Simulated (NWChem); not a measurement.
System: C2H4BNO2; SMILES N1=COCB1O

```xyz
10

O     -0.0329     2.1360     0.0000
B     -0.0400     0.7858     0.0000
C      1.1831    -0.2473     0.0000
O      0.4894    -1.5069     0.0000
C     -0.8181    -1.2211     0.0000
N     -1.2450    -0.0172     0.0000
H      0.8478     2.5207     0.0000
H      1.8341    -0.2132     0.8891
H      1.8341    -0.2132    -0.8891
H     -1.4429    -2.1254     0.0000
```
Atoms are numbered in this order, from 1.

Results from NWChem. All runs use the structure optimised with PBE0/def2-SVP.

Task: Order these by “orbital gap (eV)”, lowest first: CAM-B3LYP/def2-TZVP; PBE/def2-TZVP; B3LYP/def2-TZVP; PW6B95/def2-TZVP.

Result: PBE/def2-TZVP (4.50), B3LYP/def2-TZVP (6.55), PW6B95/def2-TZVP (7.21), CAM-B3LYP/def2-TZVP (9.64)
